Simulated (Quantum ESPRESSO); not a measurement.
Field gradients of NaInH₈(NF₃)₂ from the PAW reconstruction of the field gradient on a scalar-relativistic PBE ground state (a modified build of Quantum ESPRESSO, JTH datasets), 30 Ha, k-mesh 5×5×5 through Γ:

```
InNaF6H8N2
1.0
    0.00000     4.38369     4.38369
    4.38369     0.00000     4.38369
    4.38369     4.38369     0.00000
Na In H N F
1 1 8 2 6
Cartesian
  0.00000   0.00000   0.00000
  4.38369   4.38369   4.38369
  2.78619   2.78619   1.59751
  5.98120   5.98120   7.16988
  5.98120   7.16988   5.98120
  2.78619   1.59751   2.78619
  1.59751   1.59751   1.59751
  7.16988   7.16988   7.16988
  7.16988   5.98120   5.98120
  1.59751   2.78619   2.78619
  2.19185   2.19185   2.19185
  6.57554   6.57554   6.57554
  4.38369   4.38369   2.26427
  4.38369   4.38369   6.50312
  2.26427   4.38369   4.38369
  6.50312   4.38369   4.38369
  4.38369   2.26427   4.38369
  4.38369   6.50312   4.38369
```
The geometry is a computed Materials Project entry, not a measured one. It is NaInH8(NF3)2 in Fm-3m; whether this form has been observed was not checked. Stability against distortions was not tested.

Vzz is the sum of three terms, each taken along its main axis: the smooth valence density, the ions (nucleus and frozen core) with the augmentation charges of all other spheres, and the all-electron minus smooth density in the atom's own sphere. The split hangs on the datasets.  Cores are frozen. Against all-electron runs on small test molecules, this scheme's |Vzz| missed by −3 to +1 % on H, −6 to +4 % (−29 % in KF) on F.

```tsv
site	smooth valence density	ions and other spheres	own sphere	Vzz (a.u.)
H (atoms 3, 4, 5, 6, 7, 8, …)	-1.062	1.382	___	___
F (atoms 13, 14, 15, 16, 17, 18)	-0.176	0.323	___	___
```

Problem. Fill in the missing entries.

Solution. 
- H (atoms 3, 4, 5, 6, 7, 8, …), own sphere: -0.004
- H (atoms 3, 4, 5, 6, 7, 8, …), Vzz (a.u.): 0.316
- F (atoms 13, 14, 15, 16, 17, 18), own sphere: 0.693
- F (atoms 13, 14, 15, 16, 17, 18), Vzz (a.u.): 0.840
